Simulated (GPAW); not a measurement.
# rock-salt (TiN)₁₋ₓ(ZrN)ₓ at x = 0.125: the N K absorption edge, part 3 of 3

What does the N K edge look like in rock-salt (TiN)₁₋ₓ(ZrN)ₓ at x = 0.125?

GPAW 26.7.0; X-ray absorption from dipole matrix elements to empty bands, plane-wave PAW LDA.

So far. Step 5 (Spectrum with XCH, N atom 2): Main maxima below 24 eV (height): 1.8 eV (2.13), 3.8 eV (1.52), 7.4 eV (1.21), 11.9 eV (1.60) and 17.3 eV (0.59). A K edge sees empty p states; the first features are N p mixed into the empty d states of the Ti and Zr neighbours, and the broad ones above probably into the cations' higher empty bands. Step 5 (Spectrum with XCH, N atom 2): The total-energy difference is 401.65 eV.

### Step 7. Spectrum with XCH, Ti atom 1

The holes are 6.1 Å apart. The excited electron is kept in the cell, where it fills the lowest empty states and screens the hole. After the field has converged, empty bands are computed with the density fixed and the dipole matrix elements are summed.

The absorber has 5 N at 2.14 Å and 1 N at 2.15 Å (octahedral).

xas.py

```python
import numpy as np
from ase import Atoms
from ase.parallel import parprint, paropen
from gpaw import GPAW, PW, FermiDirac, Mixer, MixerDif, setup_paths
from gpaw.test import gen
setup_paths.insert(0, '.')
gen('Ti', name='fch1s', xcname='LDA', corehole=(1, 0, 1), write_xml=True)
from gpaw.mpi import world
world.barrier()

atoms = Atoms('TiNTiNTiNTiNTiNTiNZrNTiN',
    cell=[[0, 4.28225, 4.28225],
     [4.28225, 0, 4.28225],
     [4.28225, 4.28225, 0]],
    scaled_positions=[[0.9996782, 0.9999579, 0.9992678],
     [0.7545484, 0.2450556, 0.2551688],
     [0.9985847, 0.0006936, 0.4993551],
     [0.7544739, 0.2450997, 0.7439216],
     [0.9995145, 0.5005072, 0.0002834],
     [0.7490531, 0.7504407, 0.2498084],
     [0.998809, 0.5000833, 0.4999436],
     [0.7548126, 0.7559229, 0.7441854],
     [0.4994053, 0.0005235, 0.9994601],
     [0.2436323, 0.2450461, 0.2552057],
     [0.4989375, 0.0001945, 0.4992414],
     [0.2491818, 0.250356, 0.7498425],
     [0.49942, 0.5004356, 0.9998199],
     [0.2433475, 0.7560869, 0.2551224],
     [0.4981045, 0.5010437, 0.5000098],
     [0.2435768, 0.7561858, 0.7439491]],
    pbc=True)
atoms.calc = calc = GPAW(legacy_gpaw=True, mode=PW(500, force_complex_dtype=True), xc='LDA', setups={0: 'fch1s'},
    kpts={'size': (4, 4, 4), 'gamma': True}, occupations=FermiDirac(0.1),
    charge=-1, mixer=Mixer(0.1, 5, 50), maxiter=150,
    convergence={'density': 0.0001, 'eigenstates': 1e-6}, txt='scf.txt')
energy = atoms.get_potential_energy() + calc.get_reference_energy()
ef = calc.get_fermi_level()
out = dict(energy=energy, fermi=ef, forces=atoms.get_forces().tolist())
parprint(f'all-electron energy {energy:.4f} eV, Fermi level {ef:.4f} eV')
ev = np.array([[calc.get_eigenvalues(k, s) for k in range(len(calc.get_ibz_k_points()))] for s in range(calc.get_number_of_spins())])
out['homo'], out['lumo'], out['counts'] = ev[ev < ef].max(), ev[ev > ef].min(), sorted(set((ev < ef).sum((0, 2)).tolist()))
out['filled'] = (ev[:, 0] < ef).sum(1).tolist()

from ase.units import Ha
from gpaw.xas import dipole_matrix_elements
nb = int(calc.get_number_of_electrons() / 2) + 122
top, nb = nb, nb + 8 + nb // 12
nscf = calc.fixed_density(kpts={'size': (6, 6, 6), 'gamma': True}, nbands=nb,
    convergence={'bands': top, 'eigenstates': 5e-3}, maxiter=60, txt='nscf.txt')
cell = atoms.cell.array
ops = [cell.T @ U.T @ np.linalg.inv(cell.T) for U in nscf.wfs.kd.symmetry.op_scc]
E = np.arange(-6, 30, 0.1)
fwhm = np.interp(E, [4, 25], [0.94, 3.5])
Y, X, zero, highest = 0, 0, 1e9, 1e9
for spin in range(nscf.get_number_of_spins()):
    wfs = nscf.wfs
    mine = wfs.bd.get_slice()  # this rank's bands
    A = dipole_matrix_elements(wfs.setups[0])
    eps = np.zeros((wfs.kd.nibzkpts, nb))
    d = np.zeros((3, A.shape[1], wfs.kd.nibzkpts, nb), complex)
    for kpt in wfs.kpt_u:
        if kpt.s == spin and 0 in kpt.P_ani:
            eps[kpt.k, mine] = kpt.eps_n * Ha
            d[:, :, kpt.k, mine] = (kpt.weight * wfs.nspins / 2) ** 0.5 * np.inner(A, kpt.P_ani[0])
    world.sum(eps)
    world.sum(d)
    T = np.einsum('amkn,bmkn->abkn', d, d.conj()).real
    T = sum(np.einsum('ai,ijkn,bj->abkn', R, T, R) for R in ops) / len(ops)
    empty = eps > ef
    zero, highest = min(zero, eps[empty].min()), min(highest, eps[:, top - 1].min())
    lines = [(eps, T, empty)] if spin == 0 else lines + [(eps, T, empty)]
for eps, T, empty in lines:
    f = np.einsum('aakn->akn', T).reshape(3, -1)
    x = eps.ravel() - zero
    w = np.interp(x, E, fwhm) / 2.35482
    g = np.exp(-0.5 * ((E[:, None] - x) / w) ** 2) / (w * (2 * np.pi) ** 0.5)
    Y = Y + (f * empty.ravel()) @ g.T
    X = X + (f * ~empty.ravel()) @ g.T
out.update(E=E.round(2).tolist(), xas=Y.tolist(), xes=X.tolist(), zero=zero, valid=highest - zero, nk=len(eps), nb=nb)
for i in range(0, len(E), 10):
    parprint(f'{E[i]:7.2f}', *(f'{v:10.3e}' for v in Y[:, i]))
import json
with paropen('out.json', 'w') as f:
    json.dump(out, f)
```

Launch:

```
> OMP_NUM_THREADS=1 mpirun -n 4 gpaw python xas.py
```

Numbers of over 12 decimals in the logs are rounded to 6 here.

The program printed:

```text
Input parameters:
  charge: -1
  convergence: {density: 0.0001,
                eigenstates: 1e-06}
  kpts: {gamma: True,
         size: (4, 4, 4)}
  maxiter: 150
  mixer: {backend: pulay,
          beta: 0.1,
          method: separate,
          nmaxold: 5,
          weight: 50}
  mode: {ecut: 500.0,
         force_complex_dtype: True,
         name: pw}
  occupations: {fixmagmom: False,
[...]
*d    :     0.333350
--------------------------------

Diagonalizing with gridspacing h=0.050

state   all-electron     PAW
-------------------------------
3s:      -2.983269    -2.983558
3p:      -2.108060    -2.108705
3d:      -0.666650    -0.667242
*f:                   -0.026873
-------------------------------
all-electron energy -266960.7792 eV, Fermi level 11.9826 eV
[...]
28.00  5.471e-07  5.471e-07  5.538e-07
  29.00  5.565e-07  5.565e-07  5.795e-07
[key lines of the parts left out:]
Converged after 22 iterations.
Dipole moment: (-0.020577, 0.508784, 0.228036) |e|*Ang
Free energy:   -172.044005
Fermi level: 11.98260
```

Elapsed: 10 min, on 4 MPI ranks of Arm Neoverse V1, shared host; peak memory 1.1 GiB.

The Ti K spectrum, Ti atom 1, excited-electron core hole (neutral cell) (energy from the lowest empty level; intensity scaled to a mean of 1 over the first 20 eV):

```csv
E (eV),isotropic,ε ∥ x,ε ∥ z
-2.0,0.00,0.00,0.00
-1.5,0.00,0.00,0.00
-1.0,0.00,0.00,0.00
-0.5,0.00,0.00,0.00
0.0,0.01,0.01,0.01
0.5,0.03,0.03,0.03
1.0,0.06,0.06,0.06
1.5,0.10,0.09,0.10
2.0,0.14,0.13,0.14
2.5,0.12,0.12,0.12
3.0,0.19,0.19,0.18
3.5,0.34,0.36,0.30
4.0,0.42,0.42,0.42
4.5,0.32,0.30,0.34
5.0,0.14,0.13,0.16
5.5,0.08,0.07,0.09
6.0,0.17,0.17,0.17
6.5,0.36,0.36,0.36
7.0,0.55,0.54,0.57
7.5,0.72,0.71,0.74
8.0,0.83,0.85,0.79
8.5,0.86,0.91,0.75
9.0,0.83,0.89,0.69
9.5,0.79,0.85,0.68
10.0,0.78,0.81,0.71
10.5,0.81,0.80,0.83
11.0,0.90,0.85,1.02
11.5,1.07,0.98,1.25
12.0,1.29,1.21,1.44
12.5,1.49,1.46,1.56
13.0,1.65,1.67,1.62
13.5,1.74,1.77,1.68
14.0,1.78,1.78,1.78
14.5,1.82,1.79,1.89
15.0,1.93,1.89,2.01
15.5,2.10,2.08,2.14
16.0,2.28,2.28,2.28
16.5,2.38,2.41,2.34
17.0,2.34,2.38,2.26
17.5,2.14,2.20,2.03
18.0,1.85,1.91,1.73
18.5,1.54,1.60,1.43
19.0,1.30,1.33,1.22
19.5,1.13,1.15,1.10
20.0,1.03,1.03,1.03
20.5,0.97,0.96,0.99
21.0,0.92,0.90,0.96
21.5,0.88,0.85,0.93
22.0,0.84,0.81,0.89
22.5,0.81,0.78,0.86
23.0,0.78,0.75,0.82
23.5,0.76,0.74,0.79
24.0,0.76,0.75,0.77
24.5,0.78,0.78,0.78
25.0,0.83,0.84,0.82
25.5,0.90,0.90,0.88
26.0,0.97,0.97,0.95
26.5,1.03,1.04,1.02
27.0,1.08,1.09,1.08
27.5,1.12,1.12,1.12
28.0,1.14,1.14,1.15
28.5,1.16,1.15,1.18
29.0,1.17,1.15,1.20
29.5,1.19,1.16,1.23
```

Main maxima below 29 eV (height): 4.0 eV (0.42), 8.4 eV (0.86) and 16.6 eV (2.39). A K edge sees empty p states. The first eV above the zero hold little dipole weight, as the lowest empty bands are of d character; the main edge, of 4p character, rises through 0.6 near 7 eV above the zero.

The total-energy difference is 4970.48 eV. One term is added: -22.68 eV, since the hole is spin-paired here and a spin-polarised one costs that much less in the free atom (computed apart). The photon energy is then 4947.80 eV. The tabulated edge of the element is 4966 eV. The functional leaves an error in such absolute values: in the free atom LDA prices this hole 13.2 eV below PBE (computed apart), and PBE is itself good to a few eV.

### Step 8. What came out

| Item | Value |
| --- | --- |
| absorber and edge | N K, atom 2 of the ground-state input (counted from 1) |
| surroundings | 1 Ti at 2.09 Å, 4 Ti at 2.14 Å and 1 Zr at 2.19 Å (distorted octahedral) |
| highest intensity below 16 eV | 1.8 eV above the zero, height 2.13 |
| photon energy of the zero, with the added terms | 393.9 eV (raw 401.6 eV; LDA puts this hole about 4 eV below PBE, itself good to a few eV) |

The N K edge of atom 2, with 1 Ti at 2.09 Å, 4 Ti at 2.14 Å and 1 Zr at 2.19 Å (distorted octahedral), has its highest intensity of the first 16 eV at 1.8 eV above the zero, near 396 eV in photon energy (LDA puts this hole about 4 eV below PBE, itself good to a few eV), 2.1 times the mean level of the first 20 eV (Gaussian full width 0.9 eV up to 4 eV, rising linearly to 3.5 eV at 25 eV). At the N K edge of atom 2 polarisation matters most near 6.5 eV, where the curves differ by 1.6 on this scale. The holes are only 6.1 Å apart, so the shape is probably not converged with cell size; no larger cell was run here.

[Banner, clock and machine lines of the logs are left out without a mark of their own.]

[Logs are printed without paths, hosts, clocks, repeated set-up lines and the standing remarks that a program may print on its own settings, such as how far it seeks lower states.]

[Hosts, paths, dates, database ids (printed as entryN), source tags and the programs' standing remarks are cut or masked in the printed files.]

[Lists of maxima count a maximum above −3 eV only where it reaches 4 % of the highest in the window and stands out from its surroundings by 2 % of it (1.5 % where it reaches 55 %); shoulders and weaker maxima are passed over, and of the rest the first, up to two pre-edge ones and the few strongest are named.]
